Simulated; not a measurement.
DFT, PBE, plane waves, the program's default PAW files: ZnCu2SnS4, supercell, atoms displaced (from the phase in space group 121, mp-1025500) (S4Cu2ZnSn), 8 atoms, spin-polarised from a ferromagnetic start (1 μB on Cu), ending non-magnetic. Basis and mesh were picked for this test and aren't claimed converged.

```yaml
cell: 6.61, 6.61, 6.61 Å; 131.8, 131.8, 70.5°
distance_to_the_nearest_atom: 2.23 to 2.39 Å
task: single point
k mesh: 4×4×6
hamiltonian.xc: pbe
kind_of_files: paw
scf.occupations.method: fermi_dirac
scf.occupations.width: 0.05 eV
output.forces: true
magnetization.spin_polarized: true
binding of workers (--pin): off
k-point pools (--kpoint-pools): 1
memory maximum (--max-ram): 8GiB
accuracy: medium (default)
basis.precision: auto (default)
basis.xc_grid: 2 (default)
scf.eigensolver.kind: auto (default)
scf.mixing.algorithm: auto (default)
scf.mixing.preconditioner: auto (default)
scf.convergence.dr2_threshold: 1e-07 (default)
scf.lower_state_search: light (default)
k-points after symmetry (for each spin): 52
bands_at_the_start: 54
electrons: 88
plane waves at Γ: 3067
cutoff (eV): 420
FFT grid: 45×45×45
symmetry_operations: 1
```

One run each. The counts of a restarted run leave out the earlier run.

All on 4 threads. Base settings, kept where nothing else is said: earlier_run = none (default) (scf.initial_density.chi_scale, scf.initial_density.normalization, checkpoint.read, checkpoint.density_extrapolation, kpoints.initial_grid not set). The settings tried:
- the base settings
- checkpoint.read = first.ck, earlier_run = first_atom_moved_ang=0 orbitals_saved=true scf.convergence.dr2_threshold=0.001
- checkpoint.read = first.ck, earlier_run = first_atom_moved_ang=0 orbitals_saved=false scf.convergence.dr2_threshold=0.001
- checkpoint.read = first.ck, earlier_run = first_atom_moved_ang=0.03 orbitals_saved=false
- scf.initial_density.chi_scale = 0.1
- checkpoint.read = first.ck, earlier_run = first_atom_moved_ang=0.3 orbitals_saved=false
- kpoints.initial_grid = auto
- checkpoint.read = first.ck, earlier_run = first_atom_moved_ang=0.1 orbitals_saved=false
- checkpoint.read = first.ck, earlier_run = first_atom_moved_ang=0 orbitals_saved=false kpoints.mp_grid.grid=2×2×3
- checkpoint.read = first.ck, earlier_run = first_atom_moved_ang=0.1 orbitals_saved=false, checkpoint.density_extrapolation = follow_atoms
- checkpoint.read = first.ck, earlier_run = first_atom_moved_ang=0.03 orbitals_saved=true, checkpoint.density_extrapolation = none
- checkpoint.read = first.ck, earlier_run = first_atom_moved_ang=0 orbitals_saved=false hamiltonian.xc=lda
- scf.initial_density.chi_scale = 0, scf.initial_density.normalization = cell
- checkpoint.read = first.ck, earlier_run = first_atom_moved_ang=0.1 orbitals_saved=false, checkpoint.density_extrapolation = none

Q: Name the extremes by SCF iterations (all cycles of the run, searches included): fewest, most, and any that don't converge.

A: Fewest SCF iterations (all cycles of the run, searches included): checkpoint.read = first.ck, earlier_run = first_atom_moved_ang=0 orbitals_saved=false scf.convergence.dr2_threshold=0.001 (3); checkpoint.read = first.ck, earlier_run = first_atom_moved_ang=0 orbitals_saved=true scf.convergence.dr2_threshold=0.001 (3). Most among those that reach the base run's result: kpoints.initial_grid = auto (37). All converged.

```
setting                                                                                                                                   SCF iterations (all cycles of the run, searches included)  applications of H to a band        end
----------------------------------------------------------------------------------------------------------------------------------------  ---------------------------------------------------------  ---------------------------  ---------
checkpoint.read = first.ck, earlier_run = first_atom_moved_ang=0 orbitals_saved=false scf.convergence.dr2_threshold=0.001                                                                         3                        74255  converged
checkpoint.read = first.ck, earlier_run = first_atom_moved_ang=0 orbitals_saved=true scf.convergence.dr2_threshold=0.001                                                                          3                        50493  converged
checkpoint.read = first.ck, earlier_run = first_atom_moved_ang=0.03 orbitals_saved=false                                                                                                          9                       110324  converged
checkpoint.read = first.ck, earlier_run = first_atom_moved_ang=0 orbitals_saved=false kpoints.mp_grid.grid=2×2×3                                                                                  9                       112077  converged
checkpoint.read = first.ck, earlier_run = first_atom_moved_ang=0.1 orbitals_saved=false                                                                                                          10                       120902  converged
checkpoint.read = first.ck, earlier_run = first_atom_moved_ang=0 orbitals_saved=false hamiltonian.xc=lda                                                                                         10                       114836  converged
checkpoint.read = first.ck, earlier_run = first_atom_moved_ang=0.3 orbitals_saved=false                                                                                                          12                       132421  converged
checkpoint.read = first.ck, earlier_run = first_atom_moved_ang=0.03 orbitals_saved=true, checkpoint.density_extrapolation = none                                                                 12                       124769  converged
checkpoint.read = first.ck, earlier_run = first_atom_moved_ang=0.1 orbitals_saved=false, checkpoint.density_extrapolation = none                                                                 14                       174388  converged
the base settings                                                                                                                                                                                18                       199139  converged
scf.initial_density.chi_scale = 0.1                                                                                                                                                              18                       199139  converged
scf.initial_density.chi_scale = 0, scf.initial_density.normalization = cell                                                                                                                      18                       193965  converged
checkpoint.read = first.ck, earlier_run = first_atom_moved_ang=0.1 orbitals_saved=false, checkpoint.density_extrapolation = follow_atoms                                                         18                       210452  converged
kpoints.initial_grid = auto                                                                                                                                                                      37                       229618  converged
```

Keys are those of the program.
